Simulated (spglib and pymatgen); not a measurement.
Simulated powder pattern, Co Kα, λ = 1.79026 Å (kinematic, ideal powder, no thermal factors, no anomalous dispersion; the 14 strongest lines at most, above 1 %, up to 2θ = 90°):

```csv
2θ (°),I/Imax (%)
24.22,11
31.01,4.6
37.74,36
41.19,100
45.35,4.6
49.62,2.4
51.23,1.6
54.44,33
64.64,9.5
65.36,1.7
70.49,40
77.34,9.8
80.61,9.7
89.43,15
```

Question: To which candidate does the pattern belong?
(A) SrCaCuO3, Imm2 (No. 44), a = 3.4263 Å, b = 3.9205 Å, c = 12.4375 Å, α = β = γ = 90.00°
(B) Sr3Ca(CuO3)2, Cm (No. 8), a = 13.0290 Å, b = 3.9373 Å, c = 6.9665 Å, α = γ = 90.00°, β = 105.50°
(C) Sr2Cu(OF)2, I4/mmm (No. 139), a = b = 4.0060 Å, c = 12.9585 Å, α = β = γ = 90.00°
(D) SrCa(CuO2)2, I4/mmm (No. 139), a = b = 5.5352 Å, c = 6.6973 Å, α = β = γ = 90.00°

Answer: D, SrCa(CuO2)2, I4/mmm (No. 139), a = b = 5.5352 Å, c = 6.6973 Å, α = β = γ = 90.00°

Other candidates: SrCaCuO3, DFT-relaxed, Materials Project mp-1218361; Sr2Cu(OF)2, DFT-relaxed, Materials Project mp-1025280; Sr3Ca(CuO3)2, DFT-relaxed, Materials Project mp-1218473.

The structure is the DFT-relaxed one (GGA, GGA+U or r2SCAN) of Materials Project entry mp-1218363. Worked out with spglib and pymatgen to 0.01 Å.
